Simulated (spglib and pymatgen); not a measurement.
**B$_{4}$C in R-3m**

Space group R-3m, hexagonal axes (No. 166); a = 5.634 Å, b = 5.634 Å, c = 12.077 Å, α = 90.00°, β = 90.00°, γ = 120.00°

| atom | site | symmetry | x | y | z |
|---|---|---|---|---|---|
| B | 18h | .m | 0.1674 | 0.3348 | 0.0262 |
| B | 18h | .m | 0.2160 | 0.1080 | 0.1139 |
| C | 6c | 3m | 0.0000 | 0.0000 | 0.3901 |
| C | 3b | -3m | 0.0000 | 0.0000 | 0.5000 |

Problem. Describe the stacking of atomic layers parallel to (012) and the surface mesh of an ideal cut.

Solution. Surface mesh 5.176 Å × 5.634 Å, angle 90.0°, area 29.16 Å². The stacking repeats (up to a lateral shift) every 3.795 Å. Layers (atoms within 0.1 Å grouped), per mesh:

```
layer  height (Å)  atoms  gap to next (Å)
-----  ----------  -----  ---------------
1            0.00      B             0.19
2            0.19     B2             0.44
3            0.64      C             0.40
4            1.03     B2             0.44
5            1.47   B2 C             0.44
6            1.91     B2             0.40
7            2.30      C             0.44
8            2.74     B2             0.19
9            2.94      B             0.86
```

The structure is the DFT-relaxed one (GGA, GGA+U or r2SCAN) of Materials Project entry mp-696746. By spglib and pymatgen, symprec 0.01 Å.
